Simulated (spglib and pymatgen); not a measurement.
# Rb2CuF6 in Fm-3m

Space group Fm-3m (No. 225); a = 8.388 Å, b = 8.388 Å, c = 8.388 Å, α = 90.00°, β = 90.00°, γ = 90.00°

```csv
atom,site,symmetry,x,y,z
Rb,8c,-43m,0.2500,0.2500,0.2500
Cu,4a,m-3m,0.0000,0.0000,0.0000
F,24e,4m.m,0.0000,0.0000,0.2179
```

Question: Do the factor-group analysis of the Γ-point phonons.

Answer: Point group m-3m, 9 atoms in the primitive cell, 27 modes. Γ = A1g + Eg + T1g + 2T2g + 4T1u + T2u. Acoustic: T1u. IR active: 3T1u. Raman active: A1g + Eg + 2T2g. Silent: T1g + T2u. (Labels as in phonopy's character tables, standard setting.)

The structure is the DFT-relaxed one (GGA, GGA+U or r2SCAN) of Materials Project entry mp-1206438. By spglib and pymatgen, symprec 0.01 Å.
